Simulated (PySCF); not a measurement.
Gas-phase reaction: H3SiNH2 + 2 SiH2 ⇌ trisilylamine

Computed with PySCF and rigid-rotor harmonic-oscillator thermochemistry at 1 bar. † marks an energy on the PBE0/def2-TZVP geometry and frequencies; other levels use their own. 6-31G* has spherical d functions here. All species are closed-shell singlets. H3SiNH2: computed as isolated molecules; such fragments, hydroxides, amides, oligomers or adducts are transient or little studied in the gas. The harmonic model lacks anharmonicity and excited electronic states, which grow with temperature; levels with a mode under 35 cm⁻¹ are left out. Internal rotation in H3SiNH2, trisilylamine is treated as a harmonic vibration of one conformer, which makes the entropy rough.

ΔH° and ΔS° at 298 K: BLYP/def2-TZVP† -499 kJ, -313 J/K; HF/6-31G* -526 kJ, -322 J/K; HF/def2-TZVP† -544 kJ, -313 J/K.

Problem. With the heat capacities included, give log10 K (1 bar) at 1200, 1400, 1600, 2000, 2500 K from BLYP/def2-TZVP†, HF/6-31G*, HF/def2-TZVP†.

Solution. 
| T (K) | BLYP/def2-TZVP† | HF/6-31G* | HF/def2-TZVP† |
|---|---|---|---|
| 1200 | 5.8 | 6.4 | 7.8 |
| 1400 | 2.9 | 3.2 | 4.5 |
| 1600 | 0.7 | 0.9 | 2.1 |
| 2000 | -2.3 | -2.3 | -1.2 |
| 2500 | -4.7 | -4.7 | -3.7 |
